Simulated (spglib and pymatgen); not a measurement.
An unreduced description of a crystal follows.

```yaml
crystal:
  lattice:
    - [7.84388, 1.83823, -4.97854]
    - [0.16863, 6.18947, 2.55102]
    - [-1.10246, 3.71366, 8.64202]
  atoms:
    - { symbol: Na, position: [0.85821, 0.94132, 0.75467] }
    - { symbol: Na, position: [0.60821, 0.69132, 0.00467] }
    - { symbol: Na, position: [0.10821, 0.19132, 0.00467] }
    - { symbol: Na, position: [0.60821, 0.44132, 0.75467] }
    - { symbol: Na, position: [0.35821, 0.44132, 0.25467] }
    - { symbol: Na, position: [0.10821, 0.94132, 0.50467] }
    - { symbol: Na, position: [0.60821, 0.94132, 0.25467] }
    - { symbol: Na, position: [0.10821, 0.44132, 0.50467] }
```

Problem. Reduce this cell to its standard setting and name the space group.

Solution. Cubic, point group m-3m, Pearson symbol cP8; the primitive cell holds 8 atoms. Sites, in one of the equivalent choices of origin:

Space group Pm-3n (No. 223); a = 6.697 Å, b = 6.697 Å, c = 6.697 Å, α = 90.00°, β = 90.00°, γ = 90.00°

| atom | site | symmetry | x | y | z |
|---|---|---|---|---|---|
| Na | 2a | m-3. | 0.0000 | 0.0000 | 0.0000 |
| Na | 6c | -4m.2 | 0.0000 | 0.5000 | 0.2500 |

Coordinates from mp-1186040 of the Materials Project (computed, not measured). Worked out with spglib and pymatgen to 0.01 Å.
